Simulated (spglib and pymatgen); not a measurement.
Space group Pm-3m (No. 221); a = 3.531 Å, b = 3.531 Å, c = 3.531 Å, α = 90.00°, β = 90.00°, γ = 90.00°

```csv
atom,site,symmetry,x,y,z
Zn,1a,m-3m,0.0000,0.0000,0.0000
Ni,3c,4/mm.m,0.0000,0.5000,0.5000
```

Problem. What layers does a cut along (111) meet, and what is the surface unit cell?

Solution. Surface mesh 4.994 Å × 4.994 Å, angle 120.0°, area 21.60 Å². The stacking repeats (up to a lateral shift) every 2.039 Å. Layers (atoms within 0.1 Å grouped), per mesh:

| layer | height (Å) | atoms | gap to next (Å) |
|---|---|---|---|
| 1 | 0.00 | Zn Ni3 | 2.04 |

The structure is the DFT-relaxed one (GGA, GGA+U or r2SCAN) of Materials Project entry mp-971758. By spglib and pymatgen, symprec 0.01 Å.
